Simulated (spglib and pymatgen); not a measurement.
# In2Bi: one structure

Space group P6₃/mmc (No. 194); a = 5.559 Å, b = 5.559 Å, c = 6.508 Å, α = 90.00°, β = 90.00°, γ = 120.00°

| atom | site | symmetry | x | y | z |
|---|---|---|---|---|---|
| In | 2a | -3m. | 0.0000 | 0.0000 | 0.0000 |
| In | 2d | -6m2 | 0.6667 | 0.3333 | 0.2500 |
| Bi | 2c | -6m2 | 0.3333 | 0.6667 | 0.2500 |

List the spots of the zero-order Laue zone for the beam along [001].

one of each Friedel pair, out to 0.95 1/Å (kinematic intensities, thin crystal, no double diffraction; above 0.5 % of the strongest):

| hkl | g (1/Å) | d (Å) | I (%) |
|---|---|---|---|
| 2 -1 0 | 0.360 | 2.780 | 100 |
| 110 | 0.360 | 2.780 | 100 |
| 1 -2 0 | 0.360 | 2.780 | 100 |
| 300 | 0.623 | 1.605 | 41 |
| 3 -3 0 | 0.623 | 1.605 | 41 |
| 030 | 0.623 | 1.605 | 41 |
| 4 -2 0 | 0.720 | 1.390 | 30 |
| 220 | 0.720 | 1.390 | 30 |
| 2 -4 0 | 0.720 | 1.390 | 30 |
| 5 -1 0 | 0.952 | 1.051 | 16 |
| 5 -4 0 | 0.952 | 1.051 | 16 |
| 410 | 0.952 | 1.051 | 16 |
| 4 -5 0 | 0.952 | 1.051 | 16 |
| 140 | 0.952 | 1.051 | 16 |
| 1 -5 0 | 0.952 | 1.051 | 16 |

Structure: Materials Project mp-23188, relaxed with DFT. (spglib and pymatgen; tolerance 0.01 Å.)
